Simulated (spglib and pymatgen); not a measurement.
## Zn₂SiH₂O₅ structure problem

```
CELL_PARAMETERS angstrom
     -4.25805     5.44060     2.58629
      4.25805    -5.44060     2.58629
      4.25805     5.44060    -2.58629
ATOMIC_POSITIONS crystal
  Zn 0.66620 0.79990 0.45930
  Zn 0.34060 0.20690 0.54070
  Zn 0.66620 0.20690 0.86630
  Zn 0.34060 0.79990 0.13370
  Si 0.15430 0.50830 0.64600
  Si 0.86230 0.50830 0.35400
  H  0.68110 0.80510 0.12400
  H  0.68110 0.55710 0.87600
  H  0.14710 0.23640 0.08930
  H  0.14710 0.05780 0.91070
  O  0.34090 0.47650 0.54440
  O  0.93210 0.79650 0.45560
  O  0.34090 0.79650 0.86440
  O  0.93210 0.47650 0.13560
  O  0.86110 0.19460 0.66650
  O  0.52810 0.19460 0.33350
  O  0.53400 0.73030 0.19630
  O  0.53400 0.33770 0.80370
  O  0.08920 0.58920 0.50000
  O  0.02700 0.02700 0.00000
```

Problem. Compute the reciprocal basis b1, b2, b3 (a_i·b_j = 2π δ_ij).

Solution. rows in 1/Å:
```
0.0000  0.5774  1.2147
0.7378  0.0000  1.2147
0.7378  0.5774  0.0000
```

Zone volume 1.035 Å⁻³.

Problem. Reduce the Γ-centred 10×10×10 Monkhorst–Pack mesh by symmetry and time reversal: how many points are left?

Solution. 171 of 1000.

Coordinates from mp-643814 of the Materials Project (computed, not measured). By spglib and pymatgen, symprec 0.01 Å.
